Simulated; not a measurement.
A relaxation of cell and atoms of Li₂Se (P1, 3 atoms in the cell) with the program.

Computed with PBE (plane waves, PAW).

```
Li2Se
1.0
    0.00000     3.00000     3.00000
    3.00000     0.00000     3.00000
    3.00000     3.00000     0.00000
Li Se
2 1
Direct
  0.25489   0.25246   0.24099
  0.74785   0.73969   0.75816
  0.99726   0.00785   0.00085
```

Reference input (self-consistent single point, DFT, PBE, plane waves, default PAW files): kpoints.mp_grid.grid = 5 5 5; hamiltonian.xc = pbe; hamiltonian.pseudopotentials = {kind: paw} (the program's default PAW files); scf.occupations.method = fermi_dirac; scf.occupations.width = 0.02 eV. This run's input differs from it in these lines:

```diff
@@ -17,2 +17,4 @@
   occupations: { method: fermi_dirac, width: 0.02 eV }
+relax:
+  cell: {}
 output:
```

Output (repeated stretches shortened):

```
   [... SCF lines of the steps left out ...]
relax step   1: F+E_penalty+E_count = -5882.25693745 eV  Δ(F+E_penalty+E_count) = +0.000e0 eV  max|allowed force component| = 1.337e-1 eV/Å  Δτ_max = 0.0000 Å  P = +0.172 GPa  Ω = 54.000 Å³  (7 SCF iters, dr2 threshold 1.00e-7 eV, accepted)
relax step   2: F+E_penalty+E_count = -5882.26262261 eV  Δ(F+E_penalty+E_count) = -5.685e-3 eV  max|allowed force component| = 4.645e-2 eV/Å  Δτ_max = 0.0566 Å  P = +0.069 GPa  Ω = 54.083 Å³  energy of the carried Pulay correction = -1.845e-6 eV  (5 [...]
relax step   3: F+E_penalty+E_count = -5882.26408368 eV  Δ(F+E_penalty+E_count) = -1.461e-3 eV  max|allowed force component| = 1.395e-3 eV/Å  Δτ_max = 0.0199 Å  P = +0.007 GPa  Ω = 54.180 Å³  energy of the carried Pulay correction = -4.000e-6 eV  (4 [...]
relax step   4: F+E_penalty+E_count = -5882.26408924 eV  Δ(F+E_penalty+E_count) = -5.569e-6 eV  max|allowed force component| = 1.459e-3 eV/Å  Δτ_max = 0.0000 Å  P = +0.007 GPa  Ω = 54.180 Å³  stress off target by 1.91e-2 GPa  SCF on the basis [...]
basis re-selected at this cell: Δ(F+E_penalty+E_count) = -5.569e-6 eV, ΔP = -0.000 GPa vs the last step
Stability not checked: this state was not tested for a lower state beside it, because too few of the mixer's solves of this state at the end of the SCF gave a …
Free energy (F): -5882.264089 eV
Internal energy: -5882.264089 eV  (E = F + TS)
E sigma→0 (E₀):  -5882.264089 eV
Fermi energy:    5.013304 eV
--- Forces (eV/Å), atoms counted from 1 ---
  atom   1  Li     0.00022567    -0.00068824     0.00145930
  atom   2  Li    -0.00014647     0.00026172    -0.00133418
   [... lines left out ...]
  cell:  # Å, volume = 54.1797 Å³
   [... lines left out ...]
    - [3.0036206573376822, -0.00013454469887628546, 3.003505328651685]
    - [3.0030651029928523, 3.002940366049745, 0.0004210096459535649]
  atoms:
    - { symbol: Li, position: [0.24997816123133215, 0.2498859618825925, 0.2500730477528489] }
    - { symbol: Li, position: [0.750035131330179, 0.7500920412891593, 0.7499433699510716] }
    - { symbol: Se, position: [-1.329256151104668e-5, 2.1996828248264932e-5, -1.6417703920062917e-5] }
```

The run converged. 

Summary of the result:
* **Free energy E − TS (on the zero of these files)**: -5882.2641 eV
* **Top of the valence band (on the code's own zero)**: 3.40 eV
* **Gap on the k-point mesh**: 3.24 eV
* **Pressure**: 0.01 GPa
* **Largest force (vector length)**: 0.002 eV/Å
* **Final cell**: a = 4.248 Å, b = 4.248 Å, c = 4.247 Å, α = 60.00°, β = 60.00°, γ = 60.00°
* **Final volume per atom**: 18.06 Å³
* **Relaxation steps**: 4

The starting cell has typed, rounded lattice constants, without a prior relaxation at this level. Its atoms were displaced at random from the sites of space group no. 225. The program's pressure includes its estimate of the finite-basis (Pulay) stress.

Keys are those of the program.
